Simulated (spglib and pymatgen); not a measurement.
# Tb₆CoBr₁₀ in P-1

Space group P-1 (No. 2); a = 7.300 Å, b = 8.977 Å, c = 9.159 Å, α = 108.24°, β = 97.19°, γ = 105.38°

```
atom  site  symmetry       x       y       z
----  ----  --------  ------  ------  ------
Tb      2i         1  0.0305  0.7145  0.4126
Tb      2i         1  0.1235  0.0466  0.2536
Tb      2i         1  0.3605  0.1356  0.6790
Co      1b        -1  0.0000  0.0000  0.5000
Br      2i         1  0.5491  0.1834  0.4148
Br      2i         1  0.0868  0.3727  0.3246
Br      2i         1  0.2574  0.0867  0.9609
Br      2i         1  0.6464  0.5399  0.2257
Br      2i         1  0.2102  0.7390  0.1491
```

Q: Expand the sites to the full conventional cell.

A: 17 atoms, in fractional coordinates:

```json
[
 {"atom": "Tb", "x": "0.0305", "y": "0.7145", "z": "0.4126"},
 {"atom": "Tb", "x": "0.9695", "y": "0.2855", "z": "0.5874"},
 {"atom": "Tb", "x": "0.1235", "y": "0.0466", "z": "0.2536"},
 {"atom": "Tb", "x": "0.8765", "y": "0.9534", "z": "0.7464"},
 {"atom": "Tb", "x": "0.3605", "y": "0.1356", "z": "0.6790"},
 {"atom": "Tb", "x": "0.6395", "y": "0.8644", "z": "0.3210"},
 {"atom": "Co", "x": "0.0000", "y": "0.0000", "z": "0.5000"},
 {"atom": "Br", "x": "0.4509", "y": "0.8166", "z": "0.5852"},
 {"atom": "Br", "x": "0.5491", "y": "0.1834", "z": "0.4148"},
 {"atom": "Br", "x": "0.0868", "y": "0.3727", "z": "0.3246"},
 {"atom": "Br", "x": "0.9132", "y": "0.6273", "z": "0.6754"},
 {"atom": "Br", "x": "0.2574", "y": "0.0867", "z": "0.9609"},
 {"atom": "Br", "x": "0.7426", "y": "0.9133", "z": "0.0391"},
 {"atom": "Br", "x": "0.3536", "y": "0.4601", "z": "0.7743"},
 {"atom": "Br", "x": "0.6464", "y": "0.5399", "z": "0.2257"},
 {"atom": "Br", "x": "0.2102", "y": "0.7390", "z": "0.1491"},
 {"atom": "Br", "x": "0.7898", "y": "0.2610", "z": "0.8509"}
]
```

Coordinates from mp-1188309 of the Materials Project (computed, not measured). Analysis: spglib and pymatgen, 0.01 Å.
